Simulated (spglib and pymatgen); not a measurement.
Simulated powder pattern, Co Kα, λ = 1.79026 Å (kinematic, ideal powder, no thermal factors, no anomalous dispersion; the 14 strongest lines at most, above 1 %, up to 2θ = 90°):

```csv
2θ (°),I/Imax (%)
25.96,24
35.69,38
36.09,49
41.99,15
43.03,56
49.29,34
50.03,82
50.52,17
50.94,100
53.38,44
70.89,26
75.60,20
83.30,25
85.43,17
```

Problem. Pick the candidate that matches the pattern.
(A) Nd2AlNi2, Immm (No. 71), a = 4.2517 Å, b = 5.4590 Å, c = 8.5964 Å, α = β = γ = 90.00°
(B) Gd(SiNi)2, I4/mmm (No. 139), a = b = 3.9690 Å, c = 9.5306 Å, α = β = γ = 90.00°
(C) GdAlNi4, Cmmm (No. 65), a = 4.9972 Å, b = 8.3902 Å, c = 3.9858 Å, α = β = γ = 90.00°
(D) Gd(NiAs)2, I4/mmm (No. 139), a = b = 4.0312 Å, c = 9.9047 Å, α = β = γ = 90.00°

Solution. C, GdAlNi4, Cmmm (No. 65), a = 4.9972 Å, b = 8.3902 Å, c = 3.9858 Å, α = β = γ = 90.00°

Other candidates: Gd(SiNi)2, DFT-relaxed, Materials Project mp-20956; Nd2AlNi2, DFT-relaxed, Materials Project mp-1069330; Gd(NiAs)2, DFT-relaxed, Materials Project mp-582433.

The structure is the DFT-relaxed one (GGA, GGA+U or r2SCAN) of Materials Project entry mp-1224779. By spglib and pymatgen, symprec 0.01 Å.
